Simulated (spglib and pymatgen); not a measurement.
# HoCuP2 in P4/nmm

Space group P4/nmm, origin choice 1 (No. 129); a = b = 3.6950 Å, c = 9.7035 Å, α = β = γ = 90.00°

```tsv
atom	site	symmetry	x	y	z
Ho	2c	4mm	0.5000	0.0000	0.2310
Cu	2b	-4m2	0.5000	0.5000	0.5000
P	2a	-4m2	0.0000	0.0000	0.0000
P	2c	4mm	0.0000	0.5000	0.3456
```

In the conventional cell, repeated periodically, the P atom at (0.0000, 0.5000, 0.3456) of the first cell is replaced by Sc; no atom relaxes.

### Question
Give the symmetry of the changed crystal and its independent sites.

### Answer
Tetragonal, point group 4mm (order 8, from 16), Pearson symbol tP8. Sites in one of the equivalent settings:

Space group P4mm (No. 99); a = b = 3.695 Å, c = 9.704 Å, α = β = γ = 90.00°

```tsv
atom	site	symmetry	x	y	z
Ho	1b	4mm	0.5000	0.5000	0.2310
Ho	1a	4mm	0.0000	0.0000	0.7690
Cu	2c	2mm.	0.0000	0.5000	0.5000
P	2c	2mm.	0.0000	0.5000	0.0000
Sc	1a	4mm	0.0000	0.0000	0.3456
P	1b	4mm	0.5000	0.5000	0.6544
```

Structure: Materials Project mp-30195, relaxed with DFT. Analysis: spglib and pymatgen, 0.01 Å.
